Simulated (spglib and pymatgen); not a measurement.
The cell below is in an arbitrary setting: basis, origin, orientation and order of atoms are not standard.

```yaml
crystal:
  lattice:
    - [0.00000, 2.23516, 2.98248]
    - [3.55890, -2.23516, 2.98248]
    - [0.00000, 4.47032, 0.00000]
  atoms:
    - { symbol: C, position: [0.84562, 0.67980, 0.59211] }
    - { symbol: C, position: [0.84562, 0.67980, 0.28415] }
    - { symbol: Co, position: [0.46302, 0.67980, 0.12943] }
    - { symbol: Dy, position: [0.73158, 0.17980, 0.24515] }
```

Find the space group, the conventional cell and the occupied Wyckoff positions.

Orthorhombic, point group mm2, Pearson symbol oS8; the primitive cell holds 4 atoms. Sites, in one of the equivalent choices of origin:

Space group Amm2 (No. 38); a = 3.5589 Å, b = 4.4703 Å, c = 5.9650 Å, α = β = γ = 90.00°

```json
[
 {"atom": "Dy", "site": "2a", "symmetry": "mm2", "x": "0.0000", "y": "0.0000", "z": "0.9991"},
 {"atom": "Co", "site": "2b", "symmetry": "mm2", "x": "0.5000", "y": "0.5000", "z": "0.1148"},
 {"atom": "C", "site": "4e", "symmetry": "m..", "x": "0.5000", "y": "0.1540", "z": "0.3061"}
]
```

Coordinates from mp-3847 of the Materials Project (computed, not measured). By spglib and pymatgen, symprec 0.01 Å.
